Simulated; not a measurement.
NiGe structure problem

The cell below is in an arbitrary setting: basis, origin, orientation and order of atoms are not standard.

```yaml
crystal:
  lattice:
    - [-2.05343, 1.39168, 0.89535]
    - [1.26120, -0.41057, -4.23729]
    - [-2.68084, -2.56644, 5.60873]
  atoms:
    - { symbol: Ge, position: [0.06266, 0.80817, 0.30153] }
    - { symbol: Ni, position: [0.89600, 0.80817, 0.96819] }
```

**Question.** Reduce this cell to its standard setting and name the space group.

**Answer.** Hexagonal, point group -6m2, Pearson symbol hP2; the primitive cell holds 2 atoms. Sites, in one of the equivalent choices of origin:

Space group P-6m2 (No. 187); a = b = 3.572 Å, c = 2.637 Å, α = β = 90.00°, γ = 120.00°

```json
[
 {"atom": "Ni", "site": "1a", "symmetry": "-6m2", "x": "0.0000", "y": "0.0000", "z": "0.0000"},
 {"atom": "Ge", "site": "1f", "symmetry": "-6m2", "x": "0.6667", "y": "0.3333", "z": "0.5000"}
]
```

Cell and atoms are relaxed ones (PBE, not spin-polarised, no dispersion term). The cell is a decorated prototype, which may or may not be a known phase. Analysis: spglib and pymatgen, 0.01 Å.
